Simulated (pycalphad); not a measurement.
Source of the numbers: pycalphad with the COST 507 light-alloy database (1999); pressure 1 atm. The data set is of 1999 and partly superseded. Amounts are mole fractions of atoms.

Give the equilibrium state of Al-1.263Sn (wt.%) at 402 °C.

FCC_A1, fraction 0.997, with 0.23 Sn wt.%; LIQUID, fraction 0.003, with 97.0 Sn wt.%.

Give the equilibrium state of Al-1.263Sn (wt.%) at 127 °C.


```
T = 400.00 K, P = 101325 Pa, N = 1 mol of atoms
G = -11736 J/mol, H = 2556 J/mol, S = 35.73 J/(mol K)  (SER reference)
chemical potentials (J/mol): Al -11710, Sn -20911
phase             fraction      x(Al)      x(Sn)
FCC_A1              0.9971     1.0000   1.76e-06
BCT_A5              0.0029     0.0022     0.9978
```

FCC_A1 is fcc; BCT_A5 is bct (Sn).
